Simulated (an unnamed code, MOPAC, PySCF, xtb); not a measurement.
Ligands exchanged one at a time, Si F-Cl. Gas-phase values, no solvent. Strings in code marks are SMILES.

Quantity: redistribution energy (mixed species minus the weighted end members), in kcal/mol. Semi-empirical values (MOPAC) are differences of heats of formation.

Level 1: frozen-core MP2/6-31G* // PBE0-D3(BJ)/def2-TZVP (PySCF)
Level 2: HF/cc-pVTZ // PBE0-D3(BJ)/def2-TZVP (unnamed code)
Level 3: GFN2-xTB (xtb)
Level 4: PM7 // PBE0-D3(BJ)/def2-TZVP (MOPAC)

```
species                                     level 1  level 2  level 3  level 4
------------------------------------------  -------  -------  -------  -------
1 of 4 F replaced by Cl: `F[Si](F)(F)Cl`        ___     0.27     1.35    -5.23
2 of 4 F replaced by Cl: `F[Si](F)(Cl)Cl`     -0.43     0.43      ___    -6.65
3 of 4 F replaced by Cl: `F[Si](Cl)(Cl)Cl`    -0.35      ___     2.02    -4.79
```

Some entries are withheld; supply them.


- 1 of 4 F replaced by Cl: `F[Si](F)(F)Cl`, level 1: -0.28
- 2 of 4 F replaced by Cl: `F[Si](F)(Cl)Cl`, level 3: 2.26
- 3 of 4 F replaced by Cl: `F[Si](Cl)(Cl)Cl`, level 2: 0.38
